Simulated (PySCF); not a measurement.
Gas-phase reaction: 3 GaH(CH3)2 + 2 NH3 + (CH3)3N = 3 Ga(CH3)3.NH3

Computed with PySCF and rigid-rotor harmonic-oscillator thermochemistry at 1 bar. † marks an energy on the PBE0/def2-TZVP geometry and frequencies; other levels use their own. MP2 and CCSD(T) freeze the core. 6-31G* has spherical d functions here. All species are closed-shell singlets. Ga: all electrons, no relativistic terms. Adducts (Ga(CH3)3.NH3) have no counterpoise correction, and HF, PBE, BLYP, B3LYP and PBE0 lack dispersion. GaH(CH3)2: computed as isolated molecules; such fragments, hydroxides, amides, oligomers or adducts are transient or little studied in the gas. MP2 isn't extrapolated to the basis-set limit. CCSD(T) isn't extrapolated to the basis-set limit.

```json
[
 {"level": "BLYP/def2-TZVP†", "ΔH°(298 K), kJ": "-281"},
 {"level": "CCSD(T)/def2-SVP†", "ΔH°(298 K), kJ": "-387"},
 {"level": "HF/6-31G*", "ΔH°(298 K), kJ": "-279"},
 {"level": "M06-2X/def2-TZVP†", "ΔH°(298 K), kJ": "?"},
 {"level": "MP2/def2-SVP†", "ΔH°(298 K), kJ": "-407"},
 {"level": "MP2/def2-TZVPP†", "ΔH°(298 K), kJ": "?"},
 {"level": "PBE/def2-SVP", "ΔH°(298 K), kJ": "-359"},
 {"level": "PBE/def2-TZVP†", "ΔH°(298 K), kJ": "?"},
 {"level": "r2SCAN/def2-TZVP†", "ΔH°(298 K), kJ": "?"},
 {"level": "ωB97M-V/def2-TZVP†", "ΔH°(298 K), kJ": "-373"},
 {"level": "ωB97X-V/def2-TZVP†", "ΔH°(298 K), kJ": "-362"}
]
```

Question: Complete the blanks.

Answer: 
- M06-2X/def2-TZVP†, ΔH°(298 K), kJ: -398
- MP2/def2-TZVPP†, ΔH°(298 K), kJ: -420
- PBE/def2-TZVP†, ΔH°(298 K), kJ: -331
- r2SCAN/def2-TZVP†, ΔH°(298 K), kJ: -376
